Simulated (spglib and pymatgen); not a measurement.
Space group I4/mcm (No. 140); a = b = 5.8035 Å, c = 11.5924 Å, α = β = γ = 90.00°

| atom | site | symmetry | x | y | z |
|---|---|---|---|---|---|
| K | 4a | 422 | 0.0000 | 0.0000 | 0.2500 |
| Ag | 4d | m.mm | 0.0000 | 0.5000 | 0.0000 |
| F | 16l | ..m | 0.3313 | 0.1687 | 0.1152 |

### Question
Expand the sites to the full conventional cell.

### Answer
24 atoms, in fractional coordinates:

| atom | x | y | z |
|---|---|---|---|
| K | 0.0000 | 0.0000 | 0.2500 |
| K | 0.0000 | 0.0000 | 0.7500 |
| K | 0.5000 | 0.5000 | 0.2500 |
| K | 0.5000 | 0.5000 | 0.7500 |
| Ag | 0.0000 | 0.5000 | 0.0000 |
| Ag | 0.0000 | 0.5000 | 0.5000 |
| Ag | 0.5000 | 0.0000 | 0.0000 |
| Ag | 0.5000 | 0.0000 | 0.5000 |
| F | 0.1687 | 0.3313 | 0.3848 |
| F | 0.1687 | 0.3313 | 0.6152 |
| F | 0.1687 | 0.6687 | 0.1152 |
| F | 0.1687 | 0.6687 | 0.8848 |
| F | 0.3313 | 0.1687 | 0.1152 |
| F | 0.3313 | 0.1687 | 0.8848 |
| F | 0.3313 | 0.8313 | 0.3848 |
| F | 0.3313 | 0.8313 | 0.6152 |
| F | 0.6687 | 0.1687 | 0.3848 |
| F | 0.6687 | 0.1687 | 0.6152 |
| F | 0.6687 | 0.8313 | 0.1152 |
| F | 0.6687 | 0.8313 | 0.8848 |
| F | 0.8313 | 0.3313 | 0.1152 |
| F | 0.8313 | 0.3313 | 0.8848 |
| F | 0.8313 | 0.6687 | 0.3848 |
| F | 0.8313 | 0.6687 | 0.6152 |

Coordinates from mp-7387 of the Materials Project (computed, not measured). (spglib and pymatgen; tolerance 0.01 Å.)
